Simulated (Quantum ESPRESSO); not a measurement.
```yaml
crystal:
  lattice:
    - [0.00000, 5.74746, 5.74746]
    - [5.74746, 0.00000, 5.74746]
    - [5.74746, 5.74746, 0.00000]
  atoms:
    - { symbol: K, position: [0.50000, 0.50000, 0.50000] }
    - { symbol: Rb, position: [0.75000, 0.75000, 0.75000] }
    - { symbol: Rb, position: [0.25000, 0.25000, 0.25000] }
    - { symbol: In, position: [0.00000, 0.00000, 0.00000] }
    - { symbol: Br, position: [0.76748, 0.23252, 0.23252] }
    - { symbol: Br, position: [0.23252, 0.76748, 0.76748] }
    - { symbol: Br, position: [0.23252, 0.76748, 0.23252] }
    - { symbol: Br, position: [0.76748, 0.23252, 0.76748] }
    - { symbol: Br, position: [0.23252, 0.23252, 0.76748] }
    - { symbol: Br, position: [0.76748, 0.76748, 0.23252] }
```
Geometry: a computed entry of the Materials Project; it was not checked against measured cells. It is KRb2InBr6 in Fm-3m; whether this form has been observed was not checked. Stability against distortions was not tested.

A lattice sum over point charges, one formal value an element (K +1, Rb +1, In +3, Br -1), with no Sternheimer factor, costs far less than a self-consistent run. Taken along the main axis of each site's self-consistent tensor, it gives:

```tsv
site	V along that axis, point charges (a.u.)
Br (atoms 5, 6, 7, 8, 9, 10)	0.040
```

### Question
How do the values of the PAW reconstruction of the field gradient on a scalar-relativistic PBE ground state (a modified build of Quantum ESPRESSO, JTH datasets) compare?

### Answer
| site | Vzz, PAW (a.u.) | PAW over point charges |
|---|---|---|
| Br | 2.444 | 61 |
  Cores are frozen. Against all-electron runs on small test molecules, this scheme's |Vzz| missed by −5 % on Br.
